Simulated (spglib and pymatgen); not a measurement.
Film: Dy2GaNi2, Immm (No. 71), a = 4.1661 Å, b = 5.3015 Å, c = 8.1761 Å, α = β = γ = 90.00°.

Substrate: Si, Fd-3m, origin choice 1 (No. 227), a = b = c = 5.4437 Å, α = β = γ = 90.00°; face (110).

Q: Find a small coincidence cell for low-index faces of Dy2GaNi2 on Si (110), and its misfit.

A: Several could match; the one computed here: lattice matching after Zur and McGill, cells up to 250 Å², about 3 % in length and 1 % in angle, strain as put on the film; geometry alone, chemistry at the interface ignored.

```csv
film face,film meshes,substrate meshes,area (Å²),side 1 (Å),side 2 (Å),angle (°),strain 1 (%),strain 2 (%)
(100),none,–,–,–,–,–,–,–
(010),none,–,–,–,–,–,–,–
(001),9,10,209.5,5.44,38.49,90.0,+2.7,+2.7
(110),none,–,–,–,–,–,–,–
```

Si: Structure: Materials Project mp-149, relaxed with DFT.

The structure is the DFT-relaxed one (GGA, GGA+U or r2SCAN) of Materials Project entry mp-1206933. Analysis: spglib and pymatgen, 0.01 Å.
